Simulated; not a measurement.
Output of an unnamed-code run (abridged):

```
WARN dft: RAYON_NUM_THREADS=1 ignored (pool sized by the plan → 1); use --threads N
Pseudopotentials: kind: paw
Pseudopotential: Zn, paw, valence charge 12
Pseudopotential: Sn, paw, valence charge 14
Pseudopotential: P, paw, valence charge 5
Crystal: 4 atoms, lattice volume = 91.505 Å³
Basis set: ecut = 420 eV, 1811 PW (Γ)
Bands: 22, of which v1, the nominal top of the filled ones, is band 18 counted from 1 (17 counted from 0)
Symmetry: 4 space group operations
Space group: Pmm2 (ITA 25), of the structure as read, at distance tolerance 4.5e-5 Å
k-points: 48 of 180 (time reversal used)
PAW frozen core: Zn, regenerated for the run's functional, and the local potential with it
PAW frozen core: Sn, regenerated for the run's functional, and the local potential with it
PAW frozen core: P, regenerated for the run's functional, and the local potential with it
Initial density: superposition of atomic densities (neutral atoms: chi_scale 0, normalization atom), corrected by the library's trained network
Initial wavefunctions: pseudopotential atomic-orbital guess
Eigensolver: davidson
Functional: x = slater, c = lda
SCF iter   1: F=—  HF=-10578.364854 eV  |F-HF|=—  |Δ(HF+E_count)|=         —  Δρ=5.99e-3  dr2=2.61e-2  ethr=1.77e-3  ⟨swp⟩=7.7  Hψ=6116  notcnv=0
all-band conjugate gradients solve this SCF's bands
preconditioner: auto → Resta (q_TF=auto, 2.335 Å⁻¹)
SCF iter   2: F=—  HF=-10578.355437 eV  |F-HF|=—  |Δ(HF+E_count)|=   9.42e-3  Δρ=2.97e-3  dr2=6.12e-3  ethr=7.25e-5  ⟨swp⟩=2.0  Hψ=1835  notcnv=0
SCF iter   3: F=—  HF=-10578.353850 eV  |F-HF|=—  |Δ(HF+E_count)|=   1.59e-3  Δρ=1.12e-3  dr2=7.10e-4  ethr=1.70e-5  ⟨swp⟩=2.2  Hψ=2123  notcnv=0
SCF iter   4: F=—  HF=-10578.353567 eV  |F-HF|=—  |Δ(HF+E_count)|=   2.83e-4  Δρ=3.20e-4  dr2=8.09e-5  ethr=1.97e-6  ⟨swp⟩=2.0  Hψ=1754  notcnv=0
SCF iter   5: F=—  HF=-10578.353555 eV  |F-HF|=—  |Δ(HF+E_count)|=   1.23e-5  Δρ=1.40e-4  dr2=1.73e-5  ethr=2.25e-7  ⟨swp⟩=2.0  Hψ=1916  notcnv=0
SCF iter   6: F=—  HF=-10578.353549 eV  |F-HF|=—  |Δ(HF+E_count)|=   5.83e-6  Δρ=3.87e-5  dr2=2.32e-6  ethr=4.81e-8  ⟨swp⟩=2.0  Hψ=1895  notcnv=0
SCF iter   7: F=—  HF=-10578.353549 eV  |F-HF|=—  |Δ(HF+E_count)|=   1.30e-7  Δρ=1.58e-5  dr2=1.83e-7  ethr=6.45e-9  ⟨swp⟩=2.0  Hψ=1929  notcnv=0
SCF iter   8: F=-10578.353549 eV  HF=-10578.353549 eV  |F-HF|=8.84e-9  |Δ(HF+E_count)|=   2.39e-8  Δρ=3.56e-6  dr2=1.33e-8  ethr=2.78e-10  ⟨swp⟩=6.0  Hψ=4842  notcnv=0
SCF 1 converged in 8 iterations: F = -10578.353549 eV  dr2 = 1.33e-8
SCF converged after 8 iterations
Free energy (F): -10578.353549 eV
Harris-Foulkes:  -10578.353549 eV  (|F-HF|=8.84e-9)
Internal energy: -10578.353545 eV  (E = F + TS)
E sigma→0 (E₀):  -10578.353547 eV
Entropy (-TS):   -0.000004 eV (-0.001 meV/atom)
Fermi energy:    7.079030 eV
--- Per-component energies (eV) ---
  E_band       = -116.750808
  E_kinetic    = 458.979182
  E_local      = -3211.632271  (includes V_loc(G=0)·N_el)
  E_nonlocal   = 657.350609
  E_hartree    = 1510.597639
  E_xc         = -635.552495
  E_vxc        = -272.366599  (∫ρ·V_xc dr)
  E_paw        = -6831.688281  (= ΣΔE_a)
  E_vpaw       = -770.272943  (= ΣTr[D̂ρ^β])
  E_aug_tail   = -0.000345  (compensation charges beyond the density's cutoff)
  E_ewald      = -2528.624325
  E_core_change = 2.216743  (= ΣΔE_core)
  E_smearing   = -0.000004  (= −TS)
  E_closure    = -0.000000  (closes the sum)
  Σ components = -10578.353549   (vs F -10578.353549, Δ=0.00e0)
--- Forces (eV/Å), atoms counted from 1 ---
  atom   1  Zn     0.00000000     0.00000000    -0.32020046
  atom   2  Sn     0.00000000     0.00000000     0.11276474
  atom   3  P      0.00000000     0.00000000    -0.05410429
  atom   4  P      0.00000000     0.00000000     0.26154946
  max |Σ_I F_I| component: 9.45e-6 eV/Å
--- Stress (GPa, compression-positive) ---
       -3.950341       0.000000       0.000000
        0.000000      -3.339908       0.000000
        0.000000       0.000000      -3.576767
  P = ⅓ Tr σ = -3.6223 GPa (-36.223 kbar)
  The stress holds the Pulay correction. Without it, at fixed plane waves, as pw.x and ABINIT print it: P = -3.6732 GPa
--- Band table (eV; the first three rows and the last of 48) ---
  k-point 0: bands = ["-14.6501", "-14.6233", "-14.6222", "-14.5896", "-14.5571", "-5.3839", "-3.0291", "-0.2528", "-0.0666", "-0.0165", "0.1277", "0.1713", "0.6307", "4.0971", "4.1046", "6.7666", "6.8161", "6.9432", "7.2146", "8.1205", "9.0895", "10.2992"]
  k-point 1: bands = ["-14.6501", "-14.6233", "-14.6223", "-14.5894", "-14.5571", "-5.2558", "-3.3642", "-0.3432", "-0.0714", "-0.0216", "0.1013", "0.1713", "1.2638", "4.2511", "4.2645", "5.5440", "6.4014", "6.5179", "7.8544", "8.5486", "9.5202", "10.3844"]
  k-point 2: bands = ["-14.6501", "-14.6234", "-14.6224", "-14.5891", "-14.5571", "-4.9350", "-3.9609", "-0.4002", "-0.0791", "-0.0296", "0.0953", "0.1713", "2.4590", "4.1217", "4.6287", "4.6788", "5.6691", "5.8079", "8.2129", "8.8496", "10.0996", "10.4237"]
  k-point 47: bands = ["-14.6430", "-14.6417", "-14.5877", "-14.5745", "-14.5729", "-3.0582", "-2.9133", "-0.9192", "-0.0150", "0.0117", "0.1875", "0.3366", "0.3491", "1.8787", "2.9889", "3.5074", "3.5352", "4.2688", "9.7389", "10.2852", "10.3355", "11.7562"]
```

The structure:

```
CELL_PARAMETERS angstrom
      4.02392     0.00000     0.00000
      0.00000     4.02392     0.00000
      0.00000     0.00000     5.65130
ATOMIC_POSITIONS crystal
  Zn 0.00000 0.00000 0.00885
  Sn 0.50000 0.50000 0.50000
  P  0.00000 0.50000 0.22706
  P  0.50000 0.00000 0.77294
```

Write an input that gives this output.

Other spellings and defaults could give the same log, and not every line can be read from it. The input that was run (DFT, LDA (PW92), plane waves, default PAW files made with PBE):

Input for the unnamed code:
```yaml
# ZnSnP2
crystal:
  lattice:
    - [4.02391900, 0.00000000, 0.00000000]
    - [0.00000000, 4.02391900, 0.00000000]
    - [0.00000000, 0.00000000, 5.65129600]
  atoms:
    - { symbol: Zn, position_ang: [0.00000000, 0.00000000, 0.05000267] }
    - { symbol: Sn, position_ang: [2.01195950, 2.01195950, 2.82564800] }
    - { symbol: P, position_ang: [0.00000000, 2.01195950, 1.28318327] }
    - { symbol: P, position_ang: [2.01195950, 0.00000000, 4.36811273] }
basis:
  ecutwfc: 420.0
kpoints:
  mp_grid: { grid: [6, 6, 5] }
hamiltonian:
  xc: lda
  pseudopotentials: { kind: paw }
scf:
  occupations: { method: fermi_dirac, width: 0.02 }
output:
  forces: true
  eigenvalues: true
  stress: true
```

The starting cell comes from a database of computed structures (which also holds hypothetical and non-ambient phases and stackings), without a prior relaxation at this level. Its lattice was rescaled by up to half a per cent. One atom was moved a little off its site on purpose. With a pressure of about -4 GPa the cell is away from its equilibrium volume at this level. The unnamed code's pressure includes its estimate of the finite-basis (Pulay) stress.

The unnamed code is a first-principles code.
